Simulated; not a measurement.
A set of cells, compared by their band gap.

Cell A: BeB12 (Fm-3m), 13 atoms in the cell; this is a cell whose start was taken from, or built on, an entry of a structure database, and that this text hasn't matched to a measured one, k-point mesh 8×8×8 on the run's own vectors.
```
BeB12
1.0
    0.00000     3.68701     3.68701
    3.68701     0.00000     3.68701
    3.68701     3.68701     0.00000
Be B
1 12
Direct
  0.00000   0.00000   0.00000
  0.50000   0.83819   0.16181
  0.50000   0.16181   0.83819
  0.16181   0.50000   0.50000
  0.83819   0.50000   0.50000
  0.16181   0.50000   0.83819
  0.83819   0.50000   0.16181
  0.50000   0.16181   0.50000
  0.50000   0.83819   0.50000
  0.83819   0.16181   0.50000
  0.16181   0.83819   0.50000
  0.50000   0.50000   0.16181
  0.50000   0.50000   0.83819
```

Cell B: MgB12 (Fm-3m), 13 atoms in the cell; this is a cell whose start was taken from, or built on, an entry of a structure database, and that this text hasn't matched to a measured one, k-point mesh 8×8×8 on the run's own vectors.
```
MgB12
1.0
    0.00000     3.71715     3.71715
    3.71715     0.00000     3.71715
    3.71715     3.71715     0.00000
Mg B
1 12
Direct
  0.00000   0.00000   0.00000
  0.50000   0.83733   0.16267
  0.50000   0.16267   0.83733
  0.16267   0.50000   0.50000
  0.83733   0.50000   0.50000
  0.16267   0.50000   0.83733
  0.83733   0.50000   0.16267
  0.50000   0.16267   0.50000
  0.50000   0.83733   0.50000
  0.83733   0.16267   0.50000
  0.16267   0.83733   0.50000
  0.50000   0.50000   0.16267
  0.50000   0.50000   0.83733
```

Cell C: ScB12 (Fm-3m), 13 atoms in the cell; this is a cell whose start was taken from, or built on, an entry of a structure database, and that this text hasn't matched to a measured one, k-point mesh 8×8×8 on the run's own vectors.
```xyz
13
Lattice="0.0000 3.7045 3.7045 3.7045 0.0000 3.7045 3.7045 3.7045 0.0000" Properties=species:S:1:pos:R:3 pbc="T T T"
Sc     0.0000     0.0000     0.0000
B      3.7045     2.4504     4.9586
B      3.7045     4.9586     2.4504
B      3.7045     2.4504     2.4504
B      3.7045     4.9586     4.9586
B      4.9586     3.7045     2.4504
B      2.4504     3.7045     4.9586
B      2.4504     3.7045     2.4504
B      4.9586     3.7045     4.9586
B      2.4504     4.9586     3.7045
B      4.9586     2.4504     3.7045
B      2.4504     2.4504     3.7045
B      4.9586     4.9586     3.7045
```

Computed with an electronic-structure code (plane waves, PAW), the program's default PAW set, cutoff 500 eV. The structures are at rest with PBE; other levels are single points on them. Neutral cells; Fermi-Dirac smearing of at most 0.05 eV in the solids, energies taken to zero width. The lattices are those relaxed with PBE, so at other levels the solids can be strained. Cells are local rest points, mostly with their start's symmetry. A dispersion term ran beside these levels; it doesn't touch the electrons. Gaps are highest filled to lowest empty Kohn-Sham level on the run's k-point mesh, states of defects and surfaces included; edges off the mesh make the true gap smaller, and under 0.08 eV counts as none; a gap is called direct where the least direct separation is within 0.02 eV of it.

Q: What does r2SCAN give for the band gap of each cell (eV)?

A: 
```csv
system,r2SCAN
A,0.62 (direct)
B,0.56 (indirect)
C,none
```

With r2SCAN the value is lowest for C and highest for A.

The program is an electronic-structure code.
